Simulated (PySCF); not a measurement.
Gas-phase reaction: 2 CF3 + C2F4 ⇌ 2 C2F5

Computed with PySCF and rigid-rotor harmonic-oscillator thermochemistry at 1 bar. † marks an energy on the PBE0/def2-TZVP geometry and frequencies; other levels use their own. 6-31G* has spherical d functions here. Open shells (unrestricted): CF3 (multiplicity 2), C2F5 (multiplicity 2); the rest are closed-shell singlets. C2F5: computed as isolated molecules; such fragments, hydroxides, amides, oligomers or adducts are transient or little studied in the gas.

LDA/def2-TZVP† gives ΔH°(298 K) = -207 kJ.

Q: What do HF/6-31G*, r2SCAN/def2-TZVP†, PBE0/def2-QZVP† give?

A: HF/6-31G*: -209 kJ; r2SCAN/def2-TZVP†: -189 kJ; PBE0/def2-QZVP†: -178 kJ. For scale, ΔH°(298 K) is -207 kJ at this level, -195 kJ at ωB97M-V/def2-TZVP†, and runs from -209 to -138 kJ over the 18 levels computed.
